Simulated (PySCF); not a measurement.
Gas-phase reaction: CH₃GeH₃ + C₃H₆ (cyclic) ⇌ Ge(CH₃)₄

Energies from PySCF (xtb for GFN2), thermal terms from the rigid-rotor harmonic-oscillator model, ideal gas at 1 bar. † marks an energy on the PBE0/def2-TZVP geometry and frequencies; other levels use their own. MP2 and CCSD(T) freeze the core. 6-31G* has spherical d functions here. All species are closed-shell singlets. B3LYP is the form with VWN-RPA correlation. Ge: all electrons, no relativistic terms. MP2 isn't extrapolated to the basis-set limit. CCSD(T) isn't extrapolated to the basis-set limit.

| level | ΔH°(298 K), kJ |
|---|---|
| B3LYP/def2-TZVP† | ___ |
| BLYP/def2-TZVP† | -172 |
| CCSD(T)/def2-SVP† | -171 |
| GFN2-xTB | -54 |
| HF/6-31G* | -161 |
| MP2/def2-TZVPP† | ___ |
| PBE/def2-SVP | ___ |
| PBE0/def2-TZVP | ___ |
| ωB97X-V/def2-TZVP† | -194 |

Task: Complete the blanks.

Result: 
- B3LYP/def2-TZVP†, ΔH°(298 K), kJ: -179
- MP2/def2-TZVPP†, ΔH°(298 K), kJ: -218
- PBE/def2-SVP, ΔH°(298 K), kJ: -169
- PBE0/def2-TZVP, ΔH°(298 K), kJ: -186
